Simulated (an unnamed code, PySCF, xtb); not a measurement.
Diatomic CuSb, closed-shell singlet (lowest of 2S+1 = 1, 3, 5 at CCSD(T)/def2-TZVPP on PBE0 minima; our sources give no spin for the ground state, which may be another). No spin–orbit coupling. Cu is treated without relativity.

The constants come from a fifth-degree fit in 1/R (seven points, main isotopes). Runs in def2 and cc sets follow the lowest solution found near the PBE0 minimum. The singlet is held restricted. HF and MP2 rows in def2 and cc sets belong to the determinant that coupled cluster picked by its CCSD energy.

Correlated levels freeze the inner cores; with def2 sets outer-core shells near the valence are correlated too. CBS: X⁻³ extrapolation of the correlation energy, Hartree–Fock from the larger set. Rows in LANL2DZ carry no dispersion term and start afresh at each structure. LANL2DZ brings its own core potentials from Na on.

Programs: the unnamed code with Gaussian orbitals; PySCF for LANL2DZ rows; xtb for the GFN methods.  In def2 rows elements past Kr take small-core potentials, without spin–orbit coupling.

```json
[
 {"level": "GFN2-xTB", "r_e (Å)": "2.467", "ω_e (cm⁻¹)": "185", "ω_e x_e (cm⁻¹)": "0.75", "dipole (D)": "-"},
 {"level": "B3LYP/LANL2DZ", "r_e (Å)": "2.461", "ω_e (cm⁻¹)": "224", "ω_e x_e (cm⁻¹)": "0.70", "dipole (D)": "2.12"},
 {"level": "wB97X-V/def2-TZVPP", "r_e (Å)": "2.412", "ω_e (cm⁻¹)": "239", "ω_e x_e (cm⁻¹)": "0.60", "dipole (D)": "3.08"},
 {"level": "MP2/def2-TZVPP", "r_e (Å)": "2.367", "ω_e (cm⁻¹)": "…", "ω_e x_e (cm⁻¹)": "0.68", "dipole (D)": "-"},
 {"level": "SCS-MP2/def2-TZVPP", "r_e (Å)": "2.404", "ω_e (cm⁻¹)": "236", "ω_e x_e (cm⁻¹)": "0.62", "dipole (D)": "-"},
 {"level": "SCS-MP2/def2-QZVPP", "r_e (Å)": "2.377", "ω_e (cm⁻¹)": "240", "ω_e x_e (cm⁻¹)": "0.58", "dipole (D)": "-"},
 {"level": "CCSD/def2-TZVPP", "r_e (Å)": "2.445", "ω_e (cm⁻¹)": "223", "ω_e x_e (cm⁻¹)": "0.59", "dipole (D)": "-"},
 {"level": "CCSD(T)/CBS(def2-TZVPP, def2-QZVPP)", "r_e (Å)": "…", "ω_e (cm⁻¹)": "…", "ω_e x_e (cm⁻¹)": "0.61", "dipole (D)": "-"}
]
```

Question: Some entries are withheld; supply them.

Answer: 
- CCSD(T)/CBS(def2-TZVPP, def2-QZVPP), r_e (Å): 2.385
- CCSD(T)/CBS(def2-TZVPP, def2-QZVPP), ω_e (cm⁻¹): 237
- MP2/def2-TZVPP, ω_e (cm⁻¹): 250

Doubts at one or more of the structures used: a restricted determinant that unrestricted orbitals would lower (MP2/def2-TZVPP, SCS-MP2/def2-TZVPP, SCS-MP2/def2-QZVPP, CCSD/def2-TZVPP, CCSD(T)/CBS(def2-TZVPP, def2-QZVPP)).
